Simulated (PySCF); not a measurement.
C2H4F, SMILES [CH2]CF, multiplicity 2.

Geometry optimised at PBE-D3(BJ)/def2-TZVP. The isomer is the one that the SMILES or the coordinates give; other isomers of the formula were not compared.

Method: PBE-D3(BJ)/def2-TZVP run with PySCF.

Harmonic, unscaled wavenumbers; measured fundamentals usually lie a few per cent lower.

```json
[
 {"mode": "1", "ν (cm⁻¹)": "134", "IR (km/mol)": "2.6", "moving atoms (share of kinetic energy)": "H 93 %"},
 {"mode": "2", "ν (cm⁻¹)": "398", "IR (km/mol)": "10.6", "moving atoms (share of kinetic energy)": "H 43 %, C 29 %, F 27 %"},
 {"mode": "3", "ν (cm⁻¹)": "514", "IR (km/mol)": "45.6", "moving atoms (share of kinetic energy)": "H 65 %, C 29 %"},
 {"mode": "4", "ν (cm⁻¹)": "796", "IR (km/mol)": "8.0", "moving atoms (share of kinetic energy)": "H 66 %, C 22 %, F 12 %"},
 {"mode": "5", "ν (cm⁻¹)": "935", "IR (km/mol)": "63.1", "moving atoms (share of kinetic energy)": "C 50 %, H 27 %, F 24 %"},
 {"mode": "6", "ν (cm⁻¹)": "1048", "IR (km/mol)": "50.0", "moving atoms (share of kinetic energy)": "C 56 %, H 34 %, F 11 %"},
 {"mode": "7", "ν (cm⁻¹)": "1099", "IR (km/mol)": "2.8", "moving atoms (share of kinetic energy)": "C 59 %, H 40 %"},
 {"mode": "8", "ν (cm⁻¹)": "1195", "IR (km/mol)": "2.5", "moving atoms (share of kinetic energy)": "H 93 %"},
 {"mode": "9", "ν (cm⁻¹)": "1337", "IR (km/mol)": "5.4", "moving atoms (share of kinetic energy)": "H 81 %, C 18 %"},
 {"mode": "10", "ν (cm⁻¹)": "1402", "IR (km/mol)": "9.1", "moving atoms (share of kinetic energy)": "H 80 %, C 20 %"},
 {"mode": "11", "ν (cm⁻¹)": "1422", "IR (km/mol)": "3.5", "moving atoms (share of kinetic energy)": "H 93 %"},
 {"mode": "12", "ν (cm⁻¹)": "2877", "IR (km/mol)": "30.7", "moving atoms (share of kinetic energy)": "H 94 %"},
 {"mode": "13", "ν (cm⁻¹)": "2969", "IR (km/mol)": "26.8", "moving atoms (share of kinetic energy)": "H 92 %, C 8 %"},
 {"mode": "14", "ν (cm⁻¹)": "3094", "IR (km/mol)": "2.3", "moving atoms (share of kinetic energy)": "H 96 %"},
 {"mode": "15", "ν (cm⁻¹)": "3202", "IR (km/mol)": "3.3", "moving atoms (share of kinetic energy)": "H 89 %, C 11 %"}
]
```
